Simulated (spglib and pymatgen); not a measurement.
**La2Bi2O7: a form to analyse**

A powder of La₂Bi₂O₇ is cubic.

Simulated powder pattern, Co Kα, λ = 1.79026 Å (kinematic, ideal powder, no thermal factors, no anomalous dispersion; the 18 strongest lines at most, above 1 %, up to 2θ = 90°):

| 2θ (°) | I/Imax (%) |
|---|---|
| 15.95 | 5.6 |
| 30.82 | 5.7 |
| 32.22 | 100 |
| 37.38 | 36 |
| 49.20 | 1.8 |
| 53.89 | 47 |
| 56.58 | 1.6 |
| 64.20 | 45 |
| 67.42 | 11 |
| 69.79 | 1.1 |
| 75.95 | 1.8 |
| 79.71 | 7.5 |
| 88.59 | 21 |

Q: Assign Miller indices and find the cell.

A: With 1/d² = (h² + k² + l²)/a², the values of sin²θ stand in the ratios 3 : 11 : 12 : 16 : 27 : 32 : 35 : 44 : 48 : 51 : 59 : 64 : 76. Centring F, a = b = c = 11.1738 Å, α = β = γ = 90.00°. Lines: 15.95° (111), 30.82° (311), 32.22° (222), 37.38° (400), 49.20° (333)+(511), 53.89° (440), 56.58° (531), 64.20° (622), 67.42° (444), 69.79° (551)+(711), 75.95° (731)+(553), 79.71° (800), 88.59° (662). The structure behind the pattern has space group Fd-3m, origin choice 1 (No. 227); the lines alone need not fix it.

Structure: Materials Project mp-770462, relaxed with DFT. Worked out with spglib and pymatgen to 0.01 Å.
